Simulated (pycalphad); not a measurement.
Source of the numbers: pycalphad with the COST 507 light-alloy database (1999); pressure 1 atm. These are 1990s assessments: newer ones move some temperatures and phases. Amounts are mole fractions of atoms.

Give the equilibrium state of Ce-22.83Al (at.%) at 630 K.

AL_CEND3H, fraction 0.913, with 25.0 Al at.%; fcc, fraction 0.087, with <0.01 Al at.%.

Give the equilibrium state of Ce-22.83Al (at.%) at 510 K.


```
T = 510.00 K, P = 101325 Pa, N = 1 mol of atoms
G = -51936 J/mol, H = -17119 J/mol, S = 68.27 J/(mol K)  (SER reference)
chemical potentials (J/mol): Ce -37142, Al -101946
phase             fraction      x(Ce)      x(Al)
AL_CEND3L           0.9132     0.7500     0.2500
FCC_A1              0.0868     1.0000   9.28e-14
```

Database names, with the compositions (at.%) that they take in these runs: AL_CEND3H: Ce 75 Al 25; AL_CEND3L: Ce 75 Al 25. FCC_A1 is fcc.
